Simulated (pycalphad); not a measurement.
Source of the numbers: pycalphad with the COST 507 light-alloy database (1999); pressure 1 atm. The database dates from 1999; later assessments differ in places, in temperatures and in the compounds included. Amounts are mole fractions of atoms. Diffusion is slow at the low end, where real alloys seldom reach equilibrium.

### Question
Give the equilibrium state of W-16.65Ti (at.%) at 2950 K.

### Answer
bcc, fraction 0.945, with 13.8 Ti at.%; liquid, fraction 0.055, with 65.6 Ti at.%.

### Question
Give the equilibrium state of W-16.65Ti (at.%) at 550 K.

### Answer
bcc, fraction 0.982, with 15.1 Ti at.%; hcp, fraction 0.018, with >99.99 Ti at.%.
